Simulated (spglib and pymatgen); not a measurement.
YCo₂B₂C in I4/mmm

Space group I4/mmm (No. 139); a = 3.538 Å, b = 3.538 Å, c = 10.372 Å, α = 90.00°, β = 90.00°, γ = 90.00°

```tsv
atom	site	symmetry	x	y	z
Y	2b	4/mmm	0.0000	0.0000	0.5000
Co	4d	-4m2	0.0000	0.5000	0.2500
B	4e	4mm	0.0000	0.0000	0.1455
C	2a	4/mmm	0.0000	0.0000	0.0000
```

### Question
List all atoms of the conventional cell.

### Answer
12 atoms, in fractional coordinates:

```json
[
 {"atom": "Y", "x": "0.0000", "y": "0.0000", "z": "0.5000"},
 {"atom": "Y", "x": "0.5000", "y": "0.5000", "z": "0.0000"},
 {"atom": "Co", "x": "0.0000", "y": "0.5000", "z": "0.2500"},
 {"atom": "Co", "x": "0.0000", "y": "0.5000", "z": "0.7500"},
 {"atom": "Co", "x": "0.5000", "y": "0.0000", "z": "0.2500"},
 {"atom": "Co", "x": "0.5000", "y": "0.0000", "z": "0.7500"},
 {"atom": "B", "x": "0.0000", "y": "0.0000", "z": "0.1455"},
 {"atom": "B", "x": "0.0000", "y": "0.0000", "z": "0.8545"},
 {"atom": "B", "x": "0.5000", "y": "0.5000", "z": "0.3545"},
 {"atom": "B", "x": "0.5000", "y": "0.5000", "z": "0.6455"},
 {"atom": "C", "x": "0.0000", "y": "0.0000", "z": "0.0000"},
 {"atom": "C", "x": "0.5000", "y": "0.5000", "z": "0.5000"}
]
```

Structure: Materials Project mp-1025070, relaxed with DFT. By spglib and pymatgen, symprec 0.01 Å.
